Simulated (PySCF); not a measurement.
Gas-phase reaction: Ga2H6 = 2 GaH + 2 H2

Computed with PySCF and rigid-rotor harmonic-oscillator thermochemistry at 1 bar. † marks an energy on the PBE0/def2-TZVP geometry and frequencies; other levels use their own. All species are closed-shell singlets. B3LYP is the form with VWN-RPA correlation. Ga: all electrons, no relativistic terms. Ga2H6, GaH: computed as isolated molecules; such fragments, hydroxides, amides, oligomers or adducts are transient or little studied in the gas.

BLYP/def2-TZVP† gives ΔH°(298 K) = 172 kJ.

Problem. What do B3LYP/def2-TZVP†, ωB97X-V/def2-TZVP†, PBE0/def2-TZVP give?

Solution. B3LYP/def2-TZVP†: 208 kJ; ωB97X-V/def2-TZVP†: 288 kJ; PBE0/def2-TZVP: 278 kJ. For scale, ΔH°(298 K) is 172 kJ at this level, 257 kJ at ωB97M-V/def2-TZVP†, and runs from 172 to 373 kJ over the 19 levels computed.
